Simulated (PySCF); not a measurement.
Gas-phase reaction: Al + Cl + 2 H ⇌ AlH2Cl

Method: PySCF energies plus ideal-gas RRHO corrections (1 bar). † marks an energy on the PBE0/def2-TZVP geometry and frequencies; other levels use their own. MP2 freezes the core. 6-31G* has spherical d functions here. Open shells (unrestricted): Al (multiplicity 2), Cl (multiplicity 2), H (multiplicity 2); the rest are closed-shell singlets. Spin-orbit splitting is ignored; it lowers the true energy and changes the entropy of Al, Cl. B3LYP is the form with VWN-RPA correlation. AlH2Cl: computed as isolated molecules; such fragments, hydroxides, amides, oligomers or adducts are transient or little studied in the gas. MP2 isn't extrapolated to the basis-set limit.

```tsv
level	ΔH°(298 K), kJ
B3LYP/6-31G*	-973
B3LYP/def2-TZVP†	___
HF/6-31G*	-775
M06-2X/def2-TZVP†	___
MP2/def2-SVP†	-953
PBE/def2-TZVP†	-980
PBE0/def2-SVP†	___
PBE0/def2-TZVP	___
```

Q: Some entries are withheld; supply them.

A: 
- B3LYP/def2-TZVP†, ΔH°(298 K), kJ: -989
- M06-2X/def2-TZVP†, ΔH°(298 K), kJ: -1001
- PBE0/def2-SVP†, ΔH°(298 K), kJ: -982
- PBE0/def2-TZVP, ΔH°(298 K), kJ: -982
